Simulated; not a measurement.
The pair A = PH3 (SMILES P) (first 4 atoms), B = C3H4 (SMILES C=C=C); geometry from B3LYP-D3(BJ)/def2-TZVP.
(charge 0, multiplicity 1):
```xyz
11

P      0.191     0.825     0.773
H      0.844     0.361    -0.401
H      1.361     0.737     1.567
H     -0.263    -0.467     1.138
C     -0.852     1.013     4.195
C     -0.100    -0.043     4.290
C      0.655    -1.098     4.370
H     -1.907     0.934     3.959
H     -0.448     2.008     4.344
H      0.794    -1.623     5.308
H      1.170    -1.486     3.498
```

Cores are frozen in the correlated methods. MP2 and its Hartree–Fock in aug-cc-pV(T+d)Z are density fitted.

Run with Gaussian orbitals.

The counterpoise-corrected interaction energy is E(AB) − E(A in the pair's basis) − E(B in the pair's basis). Total energies (hartree):

```tsv
level	AB	A in the pair's basis	B in the pair's basis
HF/aug-cc-pV(D+d)Z	-458.3530373	-342.4776717	-115.8770495
MP2/aug-cc-pV(D+d)Z	-458.9045683	-342.6203011	-116.2817561
HF/aug-cc-pV(T+d)Z	-458.3958222	-342.4904880	-115.9070623
MP2/aug-cc-pV(T+d)Z	-459.0576490	-342.6640435	-116.3905762
CCSD(T)/aug-cc-pV(D+d)Z	-458.9898872	-342.6550432	-116.3328581
```

Question: Work out the counterpoise-corrected interaction energy at the basis-set limit: extrapolate the MP2 correlation part as X⁻³, take Hartree–Fock from the larger set, and add the CCSD(T) − MP2 difference of aug-cc-pV(D+d)Z.

Answer: 
1. Differences (1 hartree = 627.509 kcal/mol): HF/aug-cc-pV(D+d)Z 1.057; MP2/aug-cc-pV(D+d)Z -1.576; HF/aug-cc-pV(T+d)Z 1.084; MP2/aug-cc-pV(T+d)Z -1.901; CCSD(T)/aug-cc-pV(D+d)Z -1.246.
2. Correlation parts, MP2 less HF: -2.632 in aug-cc-pV(D+d)Z (X = 2), -2.985 in aug-cc-pV(T+d)Z (X = 3).
3. Limit (3³·(-2.985) − 2³·(-2.632))/(3³ − 2³) = -3.134; with HF/aug-cc-pV(T+d)Z it gives -2.049.
4. CCSD(T) less MP2 in aug-cc-pV(D+d)Z: 0.330.
Result: -1.72 kcal/mol, against -1.58 at MP2/aug-cc-pV(D+d)Z. It is an estimate of this method's limit, not of the exact value.
